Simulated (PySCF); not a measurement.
B(H)(F)(vinyl) (C2H4BF), SMILES C=CBF. Atoms are numbered in the order given.

```xyz
8

B     -0.4318    -0.6364     0.0000
H     -1.6417    -0.5931     0.0000
F      0.1356    -1.8385     0.0000
C      0.4387     0.6410     0.0000
C     -0.1343     1.8579     0.0000
H      1.5342     0.5721     0.0000
H      0.4444     2.7883     0.0000
H     -1.2249     1.9673     0.0000
```

Coordinates come from a B3LYP-D3(BJ)/def2-SVP optimisation. The values are those of a single conformer.

Computed with PBE0/pcSseg-1 (PySCF).

GIAO shieldings, no solvent; atoms listed in one row are averaged. δ = σ(ref) − σ: ¹¹B against BF3 (σ = 88.8 ppm); ¹H against TMS (σ = 31.56 ppm); ¹⁹F against CFCl3 (σ = 167.2 ppm); ¹³C against TMS (σ = 186.3 ppm), references at their B3LYP-D3(BJ)/def2-TZVP geometries, non-relativistic.

```tsv
nucleus	atoms	count	δ (ppm)
¹¹B	B1	1	36.2
¹H	H7	1	7.35
¹H	H8	1	7.17
¹H	H6	1	6.85
¹H	H2	1	5.49
¹⁹F	F3	1	-26.8
¹³C	C5	1	164.9
¹³C	C4	1	148.3
```
